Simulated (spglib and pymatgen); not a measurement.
Simulated powder pattern, Co Kα, λ = 1.79026 Å (kinematic, ideal powder, no thermal factors, no anomalous dispersion; the 14 strongest lines at most, above 1 %, up to 2θ = 90°):

```
2θ (°)  I/Imax (%)
------  ----------
32.62          100
41.56           56
46.81          7.1
47.98           19
52.73          5.2
64.36           59
68.35           18
72.04          9.7
77.81          9.4
81.34           12
83.27           22
87.81          1.6
```

Question: Pick the candidate that matches the pattern.
A. VO2, P4₂/mnm (No. 136), a = b = 4.5072 Å, c = 3.0444 Å, α = β = γ = 90.00°
B. VO2, Pnnm (No. 58), a = 4.4787 Å, b = 4.5295 Å, c = 3.0375 Å, α = β = γ = 90.00°
C. VO2, C2/m (No. 12), a = 11.9762 Å, b = 3.6880 Å, c = 6.4050 Å, α = γ = 90.00°, β = 106.76°

Answer: A, VO2, P4₂/mnm (No. 136), a = b = 4.5072 Å, c = 3.0444 Å, α = β = γ = 90.00°

Other candidates: VO2, DFT-relaxed, Materials Project mp-547074; VO2, DFT-relaxed, Materials Project mp-541404.

The structure is the DFT-relaxed one (GGA, GGA+U or r2SCAN) of Materials Project entry mp-19094. Analysis: spglib and pymatgen, 0.01 Å.
